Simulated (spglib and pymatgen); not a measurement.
```cif
data_Ag4Cr4F24Rb8
_chemical_formula_sum 'Rb8 Cr4 Ag4 F24'
_space_group_name_H-M_alt 'Fm-3m'
_space_group_IT_number 225
_space_group_name_Hall '-F 4 2 3'
_cell_length_a 8.77825
_cell_length_b 8.77825
_cell_length_c 8.77825
_cell_angle_alpha 90.000
_cell_angle_beta 90.000
_cell_angle_gamma 90.000
loop_
_atom_site_label
_atom_site_type_symbol
_atom_site_symmetry_multiplicity
_atom_site_Wyckoff_symbol
_atom_site_fract_x
_atom_site_fract_y
_atom_site_fract_z
_atom_site_occupancy
Rb1 Rb 8 c 0.25000 0.25000 0.25000 1
Cr1 Cr 4 a 0.00000 0.00000 0.00000 1
Ag1 Ag 4 b 0.50000 0.50000 0.50000 1
F1 F 24 e 0.00000 0.00000 0.22145 1
```

**Question.** Treat the ions as point charges Rb +1, Cr +3, Ag +1, F -1: what are the Madelung potentials and the lattice sum per formula unit?

**Answer.** Ewald energy -94.49 eV per Rb2CrAgF6 (-9117 kJ/mol). Potentials: Rb (8c) -8.77 V, Cr (4a) -30.14 V, Ag (4b) -11.58 V, F (24e) 11.57 V (zero of potential: the cell average). This is the point-charge term alone, without repulsion, polarisation or covalency.

The structure is the DFT-relaxed one (GGA, GGA+U or r2SCAN) of Materials Project entry mp-1110610. By spglib and pymatgen, symprec 0.01 Å.
